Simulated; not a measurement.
Breaking a bond: CH, doublet.

Levels of theory: NEVPT2 = SC NEVPT2 on CASSCF(5,5)/def2-TZVP, frozen core; UCCSD(T) = CCSD(T) on UHF/def2-TZVP, frozen core run with an electronic-structure code; NEVPT4(SD) = FIC NEVPT4(SD) on CASSCF(5,5)/def2-TZVP, frozen core; MRCISD+Q = FIC MRCISD+Q on CASSCF(5,5)/def2-TZVP, frozen core; UKS-BLYP = unrestricted BLYP/def2-TZVP; UKS-PBE = unrestricted PBE/def2-TZVP; UCCSDT(Q) = CCSDT(Q) on UHF/def2-TZVP, frozen core; FCI = full CI/def2-TZVP, frozen core.

Cost and accuracy over the 22 points of the scan, with FCI as yardstick. Costs are rough ratios of core time on shared cores, each with its mean field (Kohn-Sham runs search longer for lower solutions than correlated ones do); the miss is the largest error against full CI of the curve after the mean shift, in kJ/mol.

Question: Which of them comes closest to FCI within 9 times the cost of the cheapest?

Answer: MRCISD+Q, 2.0 kJ/mol off at most.

| level | relative cost | largest error |
|---|---|---|
| NEVPT2 | 1 | 8.4 |
| UCCSD(T) | 2 | 7.6 |
| NEVPT4(SD) | 2 | 3.4 |
| MRCISD+Q | 2 | 2.0 |
| UKS-BLYP | 3 | 17.8 |
| UKS-PBE | 3 | 13.6 |
| UCCSDT(Q) | 20 | 0.3 |

Costs within a factor of two of each other count as equal.

The unrestricted determinant behind UCCSD(T), UCCSDT(Q) is spin-contaminated at 0.89 to 4.55 Å (<S²> up to 1.8, against 0.75 for a pure doublet). The unrestricted determinant behind UKS-BLYP is spin-contaminated at 2.26 to 4.55 Å (<S²> up to 1.8, against 0.75 for a pure doublet). The unrestricted determinant behind UKS-PBE is spin-contaminated at 0.89 to 1.09, 2.26 to 4.55 Å (<S²> up to 1.8, against 0.75 for a pure doublet).
